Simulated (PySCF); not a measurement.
Gas-phase reaction: AlOCl + 2 OH + 2 Cl → AlCl3.H2O + O2

Computed with PySCF (xtb for GFN2) and rigid-rotor harmonic-oscillator thermochemistry at 1 bar. S°(298 K) at PBE0/def2-TZVP differs from the NASA 1993 table for AlOCl (+8 J/mol/K); whether the harmonic model or the table's entry is off was not settled. † marks an energy on the PBE0/def2-TZVP geometry and frequencies; other levels use their own. 6-31G* has spherical d functions here. Open shells (unrestricted): OH (multiplicity 2, electronic degeneracy 4), Cl (multiplicity 2, electronic degeneracy 6), O2 (multiplicity 3); the rest are closed-shell singlets. GFN2 has no spin-polarisation term. Spin-orbit splitting is ignored; it lowers the true energy and changes the entropy of OH, Cl. B3LYP is the form with VWN-RPA correlation. Adducts (AlCl3.H2O) have no counterpoise correction, and HF, PBE, BLYP, B3LYP and PBE0 lack dispersion. AlCl3.H2O: computed as isolated molecules; such fragments, hydroxides, amides, oligomers or adducts are transient or little studied in the gas. The harmonic model lacks anharmonicity and excited electronic states, which grow with temperature; levels with a mode under 35 cm⁻¹ are left out. Soft modes under 120 cm⁻¹ make the harmonic entropy rough for AlCl3.H2O.

ΔH° and ΔS° at 298 K: B3LYP/6-31G* -1024 kJ, -383 J/K; GFN2-xTB -879 kJ, -349 J/K; HF/def2-TZVP† -786 kJ, -379 J/K.

Question: With the heat capacities included, give log10 K (1 bar) at 800, 1000, 1200, 1600, 1800 K from B3LYP/6-31G*, GFN2-xTB, HF/def2-TZVP†.

Answer: 
| T (K) | B3LYP/6-31G* | GFN2-xTB | HF/def2-TZVP† |
|---|---|---|---|
| 800 | 46.8 | 39.2 | 31.4 |
| 1000 | 33.4 | 27.8 | 21.2 |
| 1200 | 24.5 | 20.2 | 14.4 |
| 1600 | 13.5 | 10.7 | 5.9 |
| 1800 | 9.8 | 7.6 | 3.1 |
